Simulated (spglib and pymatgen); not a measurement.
**K$_{2}$LiDyCl$_{6}$: one structure**

The cell below is in an arbitrary setting: basis, origin, orientation and order of atoms are not standard.

```
K2LiDyCl6
1.0
    5.18957     5.18957    10.37915
    5.18957     0.00000    -5.18957
   -5.18957     0.00000    -5.18957
Cl Dy K Li
6 1 2 1
Cartesian
  4.38389   4.14875  -1.63756
  4.38389   4.14875   3.49181
 -0.80568   1.58406  -4.26245
  4.38389   1.52387  -4.26245
  6.94857   4.14875   0.92712
  1.81920   4.14875   0.92712
  4.38389   4.14875   6.11669
  1.78910   1.55396  -6.85724
  1.78910   1.55396  -1.66767
  4.38389   4.14875   0.92712
```

Problem. Reduce this cell to its standard setting and name the space group.

Solution. Cubic, point group m-3m, Pearson symbol cF40; the primitive cell holds 10 atoms. Sites, in one of the equivalent choices of origin:

Space group Fm-3m (No. 225); a = b = c = 10.3791 Å, α = β = γ = 90.00°

```csv
atom,site,symmetry,x,y,z
K,8c,-43m,0.2500,0.2500,0.2500
Li,4b,m-3m,0.5000,0.5000,0.5000
Dy,4a,m-3m,0.0000,0.0000,0.0000
Cl,24e,4m.m,0.0000,0.0000,0.2529
```

Coordinates from mp-1111259 of the Materials Project (computed, not measured). Worked out with spglib and pymatgen to 0.01 Å.
